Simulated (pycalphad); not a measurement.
Phase fractions of Al-0.34Sn-2.33Zn (at.%)

Source of the numbers: pycalphad with the COST 507 light-alloy database (1999); pressure 1 atm. The data set is of 1999 and partly superseded. Phase fractions are per mole of atoms.

| T (K) | liquid | fcc | bct (Sn) | hcp (Zn) |
|---|---|---|---|---|
| 940 | 1.000 | - | - | - |
| 900 | 0.111 | 0.889 | - | - |
| 860 | 0.016 | 0.984 | - | - |
| 820 | 0.005 | 0.995 | - | - |
| 780 | 0.004 | 0.996 | - | - |
| 740 | 0.004 | 0.996 | - | - |
| 700 | 0.004 | 0.996 | - | - |
| 660 | 0.004 | 0.996 | - | - |
| 620 | 0.004 | 0.996 | - | - |
| 580 | 0.004 | 0.996 | - | - |
| 540 | 0.004 | 0.996 | - | - |
| 500 | 0.004 | 0.996 | - | - |
| 460 | - | 0.997 | 0.003 | - |
| 420 | - | 0.997 | 0.003 | - |
| 380 | - | 0.993 | 0.003 | 0.003 |
